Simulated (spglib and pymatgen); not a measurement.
```
CELL_PARAMETERS angstrom
      6.01140     0.00000     0.00000
      0.00000     3.60774     0.00000
      0.00000     0.00000     6.75525
ATOMIC_POSITIONS crystal
  Mn 0.02417 0.25000 0.17365
  Mn 0.97583 0.75000 0.82635
  Mn 0.47583 0.75000 0.67365
  Mn 0.52417 0.25000 0.32635
  Ni 0.14159 0.25000 0.55951
  Ni 0.85841 0.75000 0.44049
  Ni 0.35841 0.75000 0.05951
  Ni 0.64159 0.25000 0.94049
  P  0.76506 0.25000 0.62562
  P  0.23494 0.75000 0.37438
  P  0.73494 0.75000 0.12562
  P  0.26506 0.25000 0.87438
```

Task: Compute the reciprocal basis b1, b2, b3 (a_i·b_j = 2π δ_ij).

Result: rows in 1/Å:
```
1.0452  0.0000  0.0000
0.0000  1.7416  0.0000
0.0000  0.0000  0.9301
```

Zone volume 1.693 Å⁻³.

Task: Reduce the Γ-centred 7×12×7 Monkhorst–Pack mesh by symmetry and time reversal: how many points are left?

Result: 112 of 588.

Structure: Materials Project mp-1102690, relaxed with DFT. Analysis: spglib and pymatgen, 0.01 Å.
